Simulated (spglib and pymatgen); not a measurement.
Space group Pm-3m (No. 221); a = b = c = 3.916 Å, α = β = γ = 90.00°

| atom | site | symmetry | x | y | z |
|---|---|---|---|---|---|
| Pr | 1a | m-3m | 0.0000 | 0.0000 | 0.0000 |
| Tl | 1b | m-3m | 0.5000 | 0.5000 | 0.5000 |

Question: What layers does a cut along (001) meet, and what is the surface unit cell?

Answer: Surface mesh 3.916 Å × 3.916 Å, angle 90.0°, area 15.33 Å². The stacking repeats (up to a lateral shift) every 3.916 Å. Layers (atoms within 0.1 Å grouped), per mesh:

```tsv
layer	height (Å)	atoms	gap to next (Å)
1	0.00	Pr	1.96
2	1.96	Tl	1.96
```

Structure: Materials Project mp-12599, relaxed with DFT. By spglib and pymatgen, symprec 0.01 Å.
